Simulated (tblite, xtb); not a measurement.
C3H8B3O3 (SMILES [CH2]B1OB(C)OB(C)O1), doublet, geometry from GFN2-xTB. Base run: GFN1-xTB run with xtb.

Input for xtb:
```
$ xtb mol.xyz --gfn 1 --uhf 1 --json

# file mol.xyz
17

C     -0.26100714     2.93394612     0.24581872
B     -0.12611304     1.42106687     0.11805873
O     -1.23641794     0.63278972    -0.08469007
B     -1.12369585    -0.72122454    -0.20164572
C     -2.41322364    -1.61752584    -0.44065658
O      0.11617926    -1.29313836    -0.11300950
B      1.23765692    -0.53490907     0.09028206
C      2.66462370    -1.22252707     0.20857732
O      1.10871613     0.81748278     0.20330104
H     -1.21108123     3.43410707     0.18319979
H      0.58713662     3.57583834     0.40503417
H     -2.88036857    -1.37089439    -1.39088603
H     -2.17521075    -2.67612610    -0.44619867
H     -3.15924620    -1.43755258     0.32885779
H      3.44509617    -0.59920385    -0.21720253
H      2.91814164    -1.37899353     1.25484862
H      2.68611502    -2.19227379    -0.27837725
```

Programs used: tblite, xtb; a row that names a program was run with it.

Each row names what was changed in the base input (with any setting that the change needs).

```json
[
 {"change": "base", "ΔE vs base (kcal/mol)": "0.000", "dipole (D)": "0.71", "G_solv (kcal/mol)": "-", "SCF cycles": "12"},
 {"change": "etemp = 10000", "ΔE vs base (kcal/mol)": "-22.42", "dipole (D)": "1.46", "G_solv (kcal/mol)": "-", "SCF cycles": "10"},
 {"change": "alpb = thf", "ΔE vs base (kcal/mol)": "-7.20", "dipole (D)": "0.78", "G_solv (kcal/mol)": "-7.42", "SCF cycles": "12"},
 {"change": "gbsa = methanol", "ΔE vs base (kcal/mol)": "-3.92", "dipole (D)": "0.81", "G_solv (kcal/mol)": "-4.13", "SCF cycles": "12"},
 {"change": "etemp = 5000", "ΔE vs base (kcal/mol)": "-2.86", "dipole (D)": "0.39", "G_solv (kcal/mol)": "-", "SCF cycles": "10"},
 {"change": "etemp = 3000", "ΔE vs base (kcal/mol)": "-0.455", "dipole (D)": "0.34", "G_solv (kcal/mol)": "-", "SCF cycles": "10"},
 {"change": "acc = 1000", "ΔE vs base (kcal/mol)": "0.000", "dipole (D)": "0.71", "G_solv (kcal/mol)": "-", "SCF cycles": "7"},
 {"change": "gbsa = water", "ΔE vs base (kcal/mol)": "0.044", "dipole (D)": "0.82", "G_solv (kcal/mol)": "-0.28", "SCF cycles": "12"},
 {"change": "program = tblite; method = gfn1; option = (--alpb, water)", "ΔE vs base (kcal/mol)": "-0.058", "dipole (D)": "-", "G_solv (kcal/mol)": "-", "SCF cycles": "-"}
]
```

ALPB and GBSA are two models with their own fitted parameters for each solvent, which aren't always the measured dielectric constant.
